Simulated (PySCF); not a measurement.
Gas-phase reaction: 5 C4H8 (isobutene) ⇌ 4 C3H5 (allyl) + 2 C4H10 (isobutane)

Method: PySCF energies plus ideal-gas RRHO corrections (1 bar). Table values come from the NASA 1993 polynomials. S°(298 K) at PBE0/def2-TZVP differs from the NASA 1993 table for C3H5 (allyl) (-17 J/mol/K); whether the harmonic model or the table's entry is off was not settled. † marks an energy on the PBE0/def2-TZVP geometry and frequencies. CCSD(T) freezes the core. Open shells (unrestricted): C3H5 (allyl) (multiplicity 2); the rest are closed-shell singlets. B3LYP is the form with VWN-RPA correlation. CCSD(T) isn't extrapolated to the basis-set limit. The harmonic model lacks anharmonicity and excited electronic states, which grow with temperature; levels with a mode under 35 cm⁻¹ are left out. Internal rotation in C4H8 (isobutene), C4H10 (isobutane) is treated as a harmonic vibration of one conformer, which makes the entropy rough. The table's entry may be an old estimate for C3H5 (allyl) (not checked at source). Warning, spin contamination: C3H5 (allyl) (CCSD(T)/def2-SVP†, HF/def2-TZVP†).

log10 K (1 bar standard state):

```tsv
T (K)	table	B3LYP/def2-TZVP†	BLYP/def2-TZVP†	CCSD(T)/def2-SVP†	HF/def2-TZVP†
500	-39.6	-35.1	-34.2	-41.1	-11.7
600	-31.0	-27.7	-27.0	-32.8	-8.2
1400	-6.1	-6.8	-6.4	-8.9	1.6
1800	-2.0	-3.3	-3.1	-5.0	3.2
2000	-0.6	-2.1	-1.9	-3.6	3.7
```
Ten kJ in ΔG° is worth 1.04 decades in K at 500 K and 0.26 at 2000 K.
